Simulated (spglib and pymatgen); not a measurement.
Space group P2₁/m (No. 11); a = 7.0089 Å, b = 7.0237 Å, c = 8.4323 Å, α = 90.00°, β = 107.81°, γ = 90.00°

| atom | site | symmetry | x | y | z |
|---|---|---|---|---|---|
| Eu | 2e | m | 0.2716 | 0.2500 | 0.9437 |
| Eu | 2e | m | 0.2482 | 0.2500 | 0.4367 |
| Ge | 2e | m | 0.2693 | 0.7500 | 0.1967 |
| Se | 4f | 1 | 0.5015 | 0.0087 | 0.2577 |
| Se | 2e | m | 0.9137 | 0.2500 | 0.0928 |
| Se | 2e | m | 0.0753 | 0.7500 | 0.3855 |

Q: List all atoms of the conventional cell.

A: 14 atoms, in fractional coordinates:

```
atom       x       y       z
----  ------  ------  ------
Eu    0.2716  0.2500  0.9437
Eu    0.7284  0.7500  0.0563
Eu    0.2482  0.2500  0.4367
Eu    0.7518  0.7500  0.5633
Ge    0.2693  0.7500  0.1967
Ge    0.7307  0.2500  0.8033
Se    0.4985  0.5087  0.7423
Se    0.4985  0.9913  0.7423
Se    0.5015  0.0087  0.2577
Se    0.5015  0.4913  0.2577
Se    0.0863  0.7500  0.9072
Se    0.9137  0.2500  0.0928
Se    0.0753  0.7500  0.3855
Se    0.9247  0.2500  0.6145
```

The structure is the DFT-relaxed one (GGA, GGA+U or r2SCAN) of Materials Project entry mp-505740. Worked out with spglib and pymatgen to 0.01 Å.
